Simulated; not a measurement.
A set of cells, compared by their Bader charge of Sn.

Cell A: SnS2 (CdI2 type, P-3m1), 72 atoms in the cell, the relaxed perfect crystal repeated, atoms not moved again, k-point mesh 2×2×2 on the run's own vectors.

Cell B: a supercell of 72 sites of SnS2 (CdI2 type, P-3m1) with Sn off the lattice sites (6 S at 2.66–2.68 Å); partly filled levels (a metallic host or states in the gap) with PBE; spin state with PBE: run without spin, k-point mesh 2×2×2.
```
CELL_PARAMETERS angstrom
     11.00724     0.00000     0.00000
      0.00000    12.71006     0.00000
      0.00000     0.00000    11.62483
ATOMIC_POSITIONS crystal
  Sn 0.99569 0.00206 0.98842
  S  0.00139 0.16637 0.12060
  S  0.16460 0.08290 0.38703
  Sn 0.16230 0.25346 0.98983
  S  0.16760 0.41443 0.12671
  S  0.00253 0.33025 0.37171
  Sn 0.99569 0.99794 0.51158
  S  0.99660 0.17037 0.63123
  S  0.15842 0.08859 0.85643
  Sn 0.16596 0.25449 0.50878
  S  0.16616 0.42006 0.63003
  S  0.99662 0.33693 0.86823
  Sn 0.99921 0.50106 0.00290
  S  0.00253 0.66975 0.12829
  S  0.16760 0.58557 0.37329
  Sn 0.16596 0.74551 0.99122
  S  0.16460 0.91710 0.11297
  S  0.00139 0.83363 0.37940
  Sn 0.99921 0.49894 0.49710
  S  0.99662 0.66307 0.63177
  S  0.16616 0.57994 0.86997
  Sn 0.16230 0.74654 0.51017
  S  0.15842 0.91141 0.64357
  S  0.99660 0.82963 0.86877
  Sn 0.33333 0.00026 0.96081
  S  0.33333 0.16933 0.11329
  S  0.50206 0.08290 0.38703
  Sn 0.50436 0.25346 0.98983
  S  0.49906 0.41443 0.12671
  S  0.33333 0.32997 0.37677
  Sn 0.33333 0.99974 0.53919
  S  0.33333 0.17645 0.64174
  S  0.50825 0.08859 0.85643
  Sn 0.50071 0.25449 0.50878
  S  0.50051 0.42006 0.63003
  S  0.33333 0.33718 0.86764
  Sn 0.33333 0.49973 0.00068
  S  0.33333 0.67003 0.12323
  S  0.49906 0.58557 0.37329
  Sn 0.50071 0.74551 0.99122
  S  0.50206 0.91710 0.11297
  S  0.33333 0.83067 0.38671
  Sn 0.33333 0.50027 0.49932
  S  0.33333 0.66282 0.63236
  S  0.50051 0.57994 0.86997
  Sn 0.50436 0.74654 0.51017
  S  0.50825 0.91141 0.64357
  S  0.33333 0.82355 0.85826
  Sn 0.67098 0.00206 0.98842
  S  0.66528 0.16637 0.12060
  S  0.83333 0.07988 0.37700
  Sn 0.83333 0.25208 0.99772
  S  0.83333 0.41502 0.12979
  S  0.66413 0.33025 0.37171
  Sn 0.67098 0.99794 0.51158
  S  0.67007 0.17037 0.63123
  S  0.83333 0.08773 0.86262
  Sn 0.83333 0.25001 0.49734
  S  0.83333 0.41588 0.62502
  S  0.67005 0.33693 0.86823
  Sn 0.66746 0.50106 0.00290
  S  0.66413 0.66975 0.12829
  S  0.83333 0.58498 0.37021
  Sn 0.83333 0.74999 0.00266
  S  0.83333 0.92012 0.12300
  S  0.66528 0.83363 0.37940
  Sn 0.66746 0.49894 0.49710
  S  0.67005 0.66307 0.63177
  S  0.83333 0.58412 0.87498
  Sn 0.83333 0.74792 0.50228
  S  0.83333 0.91227 0.63738
  S  0.67007 0.82963 0.86877
  Sn 0.33333 0.00000 0.25000
```

Computed with an electronic-structure code (plane waves, PAW), the program's default PAW set, cutoff 420 eV. The structures are at rest with PBE+D3(BJ), within the held lattices; other levels are single points on them. Neutral cells; Fermi-Dirac smearing of at most 0.05 eV in the solids, energies taken to zero width. The lattices are those relaxed with PBE+D3(BJ), so at other levels the solids can be strained. Larger cells are relaxed from a start prepared with the learned potential CHGNet, on a coarser mesh till forces fall under 0.03 eV/Å, which some starts already meet. No structure search was made; lower ones may exist. The runs are scalar-relativistic, without spin-orbit coupling. No correction for cell size. A dispersion term ran beside these levels; it doesn't touch the electrons. Electrons of density maxima off the nuclei are shared among the atoms. Mean over the atoms, with the range where they differ; positive means electrons lost.

Predict the Bader charge of Sn (e) of each cell with PBE.


```json
[
 {"cell": "A", "PBE": "1.55"},
 {"cell": "B", "PBE": "1.50 (1.23 to 1.54)"}
]
```

With PBE the value of A exceeds that of B by 0.05 e.

The program is a quantum-chemistry and plane-wave code.
